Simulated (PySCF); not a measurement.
Gas-phase reaction: 3 ZnCH₃ ⇌ 2 Zn + C₃H₇ (i-propyl) + ZnH₂

Energies from PySCF, thermal terms from the rigid-rotor harmonic-oscillator model, ideal gas at 1 bar. † marks an energy on the PBE0/def2-TZVP geometry and frequencies. MP2 and CCSD(T) freeze the core. Open shells (unrestricted): ZnCH₃ (multiplicity 2), C₃H₇ (i-propyl) (multiplicity 2); the rest are closed-shell singlets. Zn: all electrons, no relativistic terms. ZnCH₃, ZnH₂: computed as isolated molecules; such fragments, hydroxides, amides, oligomers or adducts are transient or little studied in the gas. MP2 isn't extrapolated to the basis-set limit. CCSD(T) isn't extrapolated to the basis-set limit.

```json
[
 {"level": "BLYP/def2-TZVP†", "ΔH°(298 K), kJ": "-151"},
 {"level": "CCSD(T)/def2-SVP†", "ΔH°(298 K), kJ": "…"},
 {"level": "HF/def2-TZVP†", "ΔH°(298 K), kJ": "…"},
 {"level": "MP2/def2-SVP†", "ΔH°(298 K), kJ": "-109"},
 {"level": "MP2/def2-TZVPP†", "ΔH°(298 K), kJ": "…"},
 {"level": "PBE/def2-TZVP†", "ΔH°(298 K), kJ": "-121"},
 {"level": "PBE0/def2-QZVP†", "ΔH°(298 K), kJ": "-111"},
 {"level": "PBE0/def2-SVP†", "ΔH°(298 K), kJ": "-115"},
 {"level": "ωB97X-V/def2-TZVP†", "ΔH°(298 K), kJ": "…"}
]
```

Complete the blanks.


- CCSD(T)/def2-SVP†, ΔH°(298 K), kJ: -153
- HF/def2-TZVP†, ΔH°(298 K), kJ: -119
- MP2/def2-TZVPP†, ΔH°(298 K), kJ: -97
- ωB97X-V/def2-TZVP†, ΔH°(298 K), kJ: -136
